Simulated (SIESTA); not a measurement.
Worked example: self-consistent single point of a (111) slab of ZrO2 (cut from a parent of space group no. 225; 6 atoms in the cell) in SIESTA.

Method: GGA PBE, numerical atomic orbitals TZP, PseudoDojo PBE standard norm-conserving potentials (rewritten from UPF to PSML) (SIESTA).

```
CELL_PARAMETERS angstrom
      3.61717     0.00000     0.00000
      1.80859     3.13256     0.00000
      0.00000     0.00000    18.43010
ATOMIC_POSITIONS crystal
  O  0.33333 0.33333 0.37981
  O  0.00000 0.00000 0.45994
  O  0.66667 0.66667 0.54006
  O  0.33333 0.33333 0.62019
  Zr 0.66667 0.66667 0.41987
  Zr 0.00000 0.00000 0.58012
```

Reference input (self-consistent single point, DFT, GGA PBE, numerical atomic orbitals TZP, PseudoDojo PBE standard norm-conserving potentials (rewritten from UPF to PSML)): XC.functional = GGA; XC.authors = PBE; potentials = PseudoDojo PBE standard; PAO.BasisSize = TZP; PAO.EnergyShift = 0.01 Ry; MeshCutoff = 300 Ry; kgrid.MonkhorstPack = 4 4 1; OccupationFunction = FD; ElectronicTemperature = 0.01 eV; MaxSCFIterations = 150; SCF.Mixer.Method = Pulay; SCF.Mixer.Weight = 0.2. This run's input differs from it in these lines:

```diff
@@ -30,3 +30,3 @@
 PAO.EnergyShift              0.01 Ry
-MeshCutoff                   300 Ry
+MeshCutoff                   180 Ry
 %block kgrid.MonkhorstPack
```

Output (repeated stretches shortened):

```
        iscf     Eharris(eV)        E_KS(eV)     FreeEng(eV)     dDmax    Ef(eV) dHmax(eV)
   scf:    1    -4527.943875    -4549.200144    -4549.200144  1.823331 -4.936159 10.949037
   scf:    2    -4567.607132    -4560.039997    -4560.039997  0.198152 -5.929372  3.999721
   scf:    3    -4562.389657    -4562.209810    -4562.209810  0.158358 -3.817139  1.069010
   scf:    4    -4562.082286    -4562.231776    -4562.231776  0.038836 -3.902195  0.934910
   scf:    5    -4559.260167    -4561.342892    -4561.342892  0.122797 -4.663492  2.860816
   [... 6 lines left out ...]
   scf:   12    -4562.324621    -4562.324621    -4562.324621  0.000067 -4.134570  0.000889
   scf:   13    -4562.324621    -4562.324621    -4562.324621  0.000022 -4.134384  0.000235
   scf:   14    -4562.324621    -4562.324621    -4562.324621  0.000010 -4.134316  0.000016
   scf:   15    -4562.324621    -4562.324621    -4562.324621  0.000005 -4.134320  0.000005
SCF Convergence by DM+H criterion
max |DM_out - DM_in|         :     0.0000049278
max |H_out - H_in|      (eV) :     0.0000051141
SCF cycle converged after 15 iterations

Using DM_out to compute the final energy and forces

siesta: E_KS(eV) =            -4562.3246

siesta: E_KS - E_eggbox =     -4562.3246

siesta: Atomic forces (eV/Ang):
     1   -0.000095   -0.000053   -0.523273
     2    0.000375    0.000219    0.769627
     3   -0.000405   -0.000235   -0.771255
     4    0.000122    0.000069    0.522408
     5    0.000141    0.000081    1.085140
     6   -0.000139   -0.000079   -1.082846
   Tot   -0.000001    0.000001   -0.000199
   Max    1.085140
   Res    0.476327    sqrt( Sum f_i^2 / 3N )
   Max    1.085140    constrained

   [... lines left out ...]
siesta: FreeEng =     -4562.324621
siesta: Cell volume =        208.831487 Ang**3
siesta:         -44.39585646        -39.21944055  kBar
   [... lines left out ...]

Mulliken Atomic Populations:
Atom #   charge [q] valence [e]  Species
     1    -0.495836    6.495836  O
     2    -0.583652    6.583652  O
     3    -0.583636    6.583636  O
     4    -0.495825    6.495825  O
     5     1.079479   10.920521  Zr
     6     1.079470   10.920530  Zr
 Total    -0.000000

siesta: Electric dipole (a.u.)  =   -0.000000   -0.000000   -0.000245
siesta: Electric dipole (Debye) =   -0.000000   -0.000000   -0.000623
```

The run converged in 15 iterations. Against the reference run the free energy goes up by 2.3 meV/atom, the largest force hardly changes (1.090 to 1.085 eV/Å) and the gap on the mesh stays at 3.505 eV.

The starting cell has typed, rounded lattice constants, without a prior relaxation at this level. The slab is cut from that crystal, and its faces are unrelaxed. Its lattice was rescaled by up to half a per cent. Spin polarisation is off, though cut faces can carry moments; a gap of a slab can lie between surface states. Values carry the incompleteness of an atom-centred basis. Forces in this geometry exceed 1 eV/Å.
